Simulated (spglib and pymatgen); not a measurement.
# Mo₃(SeS₂)₂ structure problem

Given:

```
Mo3(SeS2)2
1.0
    3.22651     0.00000     0.00000
   -1.61326     2.79424     0.00000
    0.00000     0.00000    28.50315
Mo Se S
3 2 4
Cartesian
  0.00000   0.00000   3.31492
  0.00000   0.00000  16.48337
  0.00000   1.86283   9.87064
  0.00000   1.86283  14.79599
  0.00000   1.86283  18.17076
  0.00000   0.00000  11.40981
  0.00000   1.86283   1.77860
  0.00000   1.86283   4.85694
  0.00000   0.00000   8.33147
```

Determine the space group and list the independent atoms.

Trigonal, point group 3m, Pearson symbol hP9; the primitive cell holds 9 atoms. Sites, in one of the equivalent choices of origin:

Space group P3m1 (No. 156); a = 3.227 Å, b = 3.227 Å, c = 28.503 Å, α = 90.00°, β = 90.00°, γ = 120.00°

```tsv
atom	site	symmetry	x	y	z
Mo	1a	3m.	0.0000	0.0000	0.1163
Mo	1a	3m.	0.0000	0.0000	0.5783
Mo	1b	3m.	0.3333	0.6667	0.3463
Se	1b	3m.	0.3333	0.6667	0.5191
Se	1b	3m.	0.3333	0.6667	0.6375
S	1a	3m.	0.0000	0.0000	0.4003
S	1b	3m.	0.3333	0.6667	0.0624
S	1b	3m.	0.3333	0.6667	0.1704
S	1a	3m.	0.0000	0.0000	0.2923
```

Coordinates from mp-1025988 of the Materials Project (computed, not measured). Worked out with spglib and pymatgen to 0.01 Å.
